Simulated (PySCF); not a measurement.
C₂H₆AlF₂N, SMILES C[N](C)[Al]([F])[F].

Geometry: B3LYP-D3(BJ)/def2-SVP. The structure was generated by enumeration; whether it is a known compound was not checked. One conformer was computed; it need not be the lowest.

Computed with ωB97X/def2-TZVP (PySCF).

Symmetry labels are those of the subgroup C2v that the program uses (full group C2v).

Computed valence orbital energies around the gap with their symmetry:
```csv
orbital,symmetry,energy (eV)
HOMO−7,B1,-14.48
HOMO−6,A1,-14.35
HOMO−5,A2,-14.12
HOMO−4,B2,-13.89
HOMO−3,A2,-13.67
HOMO−2,B2,-13.07
HOMO−1,A1,-12.37
HOMO,B1,-9.19
LUMO,A1,1.32
LUMO+1,B1,2.29
LUMO+2,A1,3.22
LUMO+3,B2,3.67
```
